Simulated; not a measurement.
Space group Fm-3m (No. 225); a = 5.031 Å, b = 5.031 Å, c = 5.031 Å, α = 90.00°, β = 90.00°, γ = 90.00°

| atom | site | symmetry | x | y | z |
|---|---|---|---|---|---|
| P | 4a | m-3m | 0.0000 | 0.0000 | 0.0000 |
| Al | 4b | m-3m | 0.5000 | 0.5000 | 0.5000 |

Problem. List the spots of the zero-order Laue zone for the beam along [112].

Solution. one of each Friedel pair, out to 0.89 1/Å (kinematic intensities, thin crystal, no double diffraction; above 0.5 % of the strongest):

| hkl | g (1/Å) | d (Å) | I (%) |
|---|---|---|---|
| 1 1 -1 | 0.344 | 2.905 | 2.2 |
| 2 -2 0 | 0.562 | 1.779 | 100 |
| 3 -1 -1 | 0.659 | 1.517 | 0.7 |
| 1 -3 1 | 0.659 | 1.517 | 0.7 |
| 2 2 -2 | 0.688 | 1.452 | 57 |
| 4 0 -2 | 0.889 | 1.125 | 28 |
| 0 4 -2 | 0.889 | 1.125 | 28 |

The structure was relaxed: PBEsol, not spin-polarised, no dispersion term. This is a model phase: the elements were set into a structure type, and it need not exist. By spglib and pymatgen, symprec 0.01 Å.
